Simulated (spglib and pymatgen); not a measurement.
Tb₄Sb₃: one structure

```cif
data_Sb12Tb16
_chemical_formula_sum 'Tb16 Sb12'
_space_group_name_H-M_alt 'I-43d'
_space_group_IT_number 220
_space_group_name_Hall 'I -4bd 2c 3'
_cell_length_a 9.21340
_cell_length_b 9.21340
_cell_length_c 9.21340
_cell_angle_alpha 90.000
_cell_angle_beta 90.000
_cell_angle_gamma 90.000
loop_
_atom_site_label
_atom_site_type_symbol
_atom_site_symmetry_multiplicity
_atom_site_Wyckoff_symbol
_atom_site_fract_x
_atom_site_fract_y
_atom_site_fract_z
_atom_site_occupancy
Tb1 Tb 16 c 0.07151 0.07151 0.07151 1
Sb1 Sb 12 a 0.00000 0.25000 0.37500 1
```

Problem. Which lines does a powder of this crystal give with Cu Kα radiation (λ = 1.54184 Å)?

Solution. Simulated powder pattern, Cu Kα, λ = 1.54184 Å (kinematic, ideal powder, no thermal factors, no anomalous dispersion; the 30 strongest lines at most, above 1 %, up to 2θ = 90°):

| 2θ (°) | d (Å) | I/Imax (%) | hkl |
|---|---|---|---|
| 23.65 | 3.761 | 4.5 | (211) |
| 27.38 | 3.257 | 4.5 | (220) |
| 30.69 | 2.914 | 100 | (310) |
| 36.49 | 2.462 | 68 | (321) |
| 43.95 | 2.060 | 9.4 | (420) |
| 46.22 | 1.964 | 8.3 | (332) |
| 48.40 | 1.881 | 18 | (422) |
| 50.51 | 1.807 | 24 | (431)+(510) |
| 54.55 | 1.682 | 1.3 | (521) |
| 58.41 | 1.580 | 1.4 | (530) |
| 62.10 | 1.495 | 25 | (532)+(611) |
| 63.90 | 1.457 | 12 | (620) |
| 65.68 | 1.422 | 14 | (541) |
| 69.15 | 1.358 | 4.3 | (631) |
| 70.86 | 1.330 | 6.3 | (444) |
| 72.55 | 1.303 | 2.1 | (543)+(710) |
| 74.22 | 1.278 | 1.9 | (640) |
| 75.89 | 1.254 | 15 | (721)+(552) |
| 77.53 | 1.231 | 5.1 | (642) |
| 82.42 | 1.170 | 5.3 | (732)+(651) |
| 88.86 | 1.101 | 2.4 | (653) |

Structure: Materials Project mp-2045, relaxed with DFT. (spglib and pymatgen; tolerance 0.01 Å.)
